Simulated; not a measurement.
# Computing U for Eu in EuP2Pd2, part 2 of 2

Linear response gives U from how a shell's filling answers a small shift of its potential. The runs below do this for EuP2Pd2.

functionals named at each step; plane waves, collinear spin, no spin–orbit coupling.

So far, computed U (eV): step 4 (PBE, one cell) 6.00; step 5 (PBE, q-mesh 2×2×2) 6.31.

### 7. PBE, one cell, self-consistent

Level of this step: PBE with U on Eu f by self-consistent linear response.

The one-shot value comes from a state without U, which may be far from the corrected one. Cycling feeds each U back until it stands.

Input file input.yaml:

```yaml
crystal:
  lattice:
    - [-2.09318484, 2.09318484, 4.898702292]
    - [2.09318484, -2.09318484, 4.898702292]
    - [2.09318484, 2.09318484, -4.898702292]
  atoms:
    - { symbol: Eu, position: [0.0, 0.0, 0.0], spin: 7.6 }
    - { symbol: P, position: [0.38753094, 0.38753094, 0.0] }
    - { symbol: P, position: [0.61246906, 0.61246906, 0.0] }
    - { symbol: Pd, position: [0.25, 0.75, 0.5] }
    - { symbol: Pd, position: [0.75, 0.25, 0.5] }
magnetization:
  spin_polarized: true
kpoints:
  mp_grid: { grid: [9, 9, 9] }
hamiltonian:
  xc: pbe
  hubbard:
    sites: [{ species: Eu, l: f, u_eff: self-consistent }]
    lr: { max_cycles: 12 }
scf:
  occupations: { method: fermi_dirac, width: 0.1 }
output:
  eigenvalues: true
```

Started as:

```
$ dft run input.yaml --threads 2 --pin off --max-ram 5120MiB --backend cpu --events-out ev --progress --plain --runs-dir out
```

Numbers of over 12 decimals in the logs are rounded to 6 here.

Log:

```text
[...]
LR-U cycle 1: input U_eff = [0.000] eV
Crystal: 5 atoms, lattice volume = 85.853 Å³
Basis set: ecut = 420 eV, 1661 PW (Γ)
Bands: 43, of which v1, the nominal top of the filled ones, is band 32 counted from 1 (31 counted from 0)
Symmetry: 16 space group operations
[...]
k-points: 75 of 729
[...]
Starting moments: Σ|m| = 7.6 μB on 1 of 5 sites
[...]
k-point 1 ↑: bands = [... 28 lower, 12.3499, 12.5900, 12.9825, 13.0862, 13.7285, 14.4786, 14.5094, 14.9196, ... 7 higher]
  k-point 2 ↑: bands = [... 28 lower, 12.3649, 12.6267, 12.6472, 12.7522, 13.6657, 13.9545, 14.5128, 14.7005, ... 7 higher]
  k-point 74 ↓: bands = [... 28 lower, 17.0019, 17.7779, 17.7997, 18.5098, 18.9089, 18.9770, 20.1492, 20.6023, ... 7 higher]
Occupation matrices written to <dir>
[key lines of the parts left out:]
SCF converged after 15 iterations
Magnetization: 7.0330 μB (35.0165 up, 27.9835 down)
Free energy (F): -24227.481231 eV
Fermi energy:    15.294088 eV
```

It took 11 min on 2 threads of Arm Neoverse V1, shared host; peak memory 0.91 GiB; 20 min of CPU time.

U by cycle:

```
cycle  U put in (eV)  largest change (eV)
    1              0                  6.0
    2           5.99                  3.6
    3           9.60                  3.0
    4           12.6                  2.0
    5           14.5                  1.1
    6           15.6                 0.45
    7           16.1                 0.17
    8           16.2                0.058
    9           16.3                0.020
   10           16.3               0.0081
```

Bare and screened response, and U:

```
site  electrons  χ₀ (1/eV)   χ (1/eV)  U (eV)
 Eu1      6.997  -0.003509  -0.003319   16.33
```

For Eu1 the on-site elements alone give 1/χ₀ − 1/χ = 16.33 eV, the inverses of the full matrices 16.33 eV, and the program reports 16.33 eV. The state, moments and gap printed next belong to the closing SCF at this U.

This step gave:

| Property | Result |
| --- | --- |
| magnetization | 7.033 μB |
| final state | ferromagnetic |
| largest moment | 6.929 μB |

U on Eu is 16.33 eV here against 6.00 eV (+172 %) in the run that differs in self-consistency alone (PBE, one cell), at 6.0 times its CPU time. Both come from one cell, whose images are shifted too.

### 8. PBE, q-mesh 2×2×2, atomic projectors

The orbitals on which electrons are counted define U, so another set of projectors gives another number.

Edit input.yaml of step 7 so:

```diff
@@ -14,3 +14,3 @@
 kpoints:
-  mp_grid: { grid: [9, 9, 9] }
+  mp_grid: { grid: [10, 10, 10] }
 hamiltonian:
@@ -18,4 +18,5 @@
   hubbard:
-    sites: [{ species: Eu, l: f, u_eff: self-consistent }]
-    lr: { max_cycles: 12 }
+    sites: [{ species: Eu, l: f, u_eff: linear-response }]
+    projectors: atomic
+    lr: { qmesh: [2, 2, 2] }
 scf:
```

Log:

```text
Engine: dft, aarch64-unknown-linux-gnu
Pseudopotentials: kind: paw
Pseudopotential: Eu, paw, valence charge 17, recommended cutoff 420 eV (normal), Eu.paw
Pseudopotential: P, paw, valence charge 5, recommended cutoff 420 eV (normal), P.paw
Pseudopotential: Pd, paw, valence charge 18, recommended cutoff 420 eV (normal), Pd.paw
Functional definition: PBE
  parameter kappa = 0.804
  parameter beta = 0.066725
  exchange = pbe_x(kappa = kappa, mu = beta*pi^2/3)
  correlation = pbe_c(beta = beta)
[...]
LR-U reference ψ shed before the perturbed-orbit SCFs — 0.22 GiB of wavefunction and exchange-operator storage released
NSCF: frozen V_eff on 102 k-points
NSCF: frozen V_eff on 564 k-points
DFPT response loops at q = (0, -0.5, 0) (fractional): preconditioner auto → Kerker (q_TF=auto, 2.591 Å⁻¹) (partly filled bands, converged f_vac=0.000); β = 1.00, the filter's whole step (`scf.mixing.beta` (0.30) is not read by the response loops under this deck's `scf.mixing.preconditioner`; to damp them name `kerker` or `kerker_dos`, under which they read `scf.mixing.beta`, and type it under 1.00, their step now; both keys bind the ground state too); Broyden in place of MSR1
```

Elapsed: 5.7 min, on 2 threads; peak memory 3.3 GiB.

The run was stopped unfinished when the time set aside for it ran out, so what it printed is not taken as a result.

### 9. All values together

1 further run (PBE, q-mesh 2×2×2, ortho-atomic projectors) did not converge, ran out of time or was refused, and is not shown.

```
                           run    k-mesh  state of the response  U(Eu) (eV)  largest moment at that U (μB)  CPU time
                           PBE  14×14×14                      -           0                           6.62   3.3 min
                 PBE, one cell     9×9×9           chosen order        6.00                           6.87   3.4 min
             PBE, q-mesh 2×2×2  10×10×10           chosen order        6.31                           6.87    34 min
PBE, one cell, self-consistent     9×9×9           chosen order       16.33                           6.93    20 min
```

### 10. Results

| Quantity | Value |
| --- | --- |
| U(Eu), one-shot value on the finest mesh | 6.31 eV |
| U(Eu), self-consistent (one cell) | 16.3 eV |
| range of U(Eu) over these recipes | 6.00 to 16.33 eV |

What this shows: Linear response puts U for Eu in EuP2Pd2 at 6.3 eV (PBE, q-mesh 2×2×2), and the recipes tried spread from 6.0 to 16.3 eV. The cheapest one-shot value (PBE, one cell) is 6.00 eV and that on the finest mesh (PBE, q-mesh 2×2×2) 6.31 eV, -5 % apart, at 10 times the CPU time. Iterating U to self-consistency took 10 cycles and ends at 16.33 eV, against 6.00 eV in one shot on the same sampling. The bare response of the Eu shell is under 0.02 electrons per eV in some runs. A full or half-full shell hardly answers the shift, and U is then ill-defined. Values above about 11 eV approach the bare Coulomb integral and point to a shell that hardly responds. The magnetic states on which the responses were measured: chosen order; 1 start finished among the 2 run to choose the order.

[Logs and program files are shortened in this print: banners, set-up blocks, solver, clock and traceback lines can be left out without a mark of their own.]

[Logs are printed without paths, hosts, clocks, repeated set-up lines and the standing remarks that a program may print on its own settings, such as how far it seeks lower states.]

[Hosts, paths, dates, database ids (printed as entryN), source tags and the programs' standing remarks are cut or masked in the printed files.]

[Where a cell is said to come from a database of computed structures, the database is the Materials Project.]
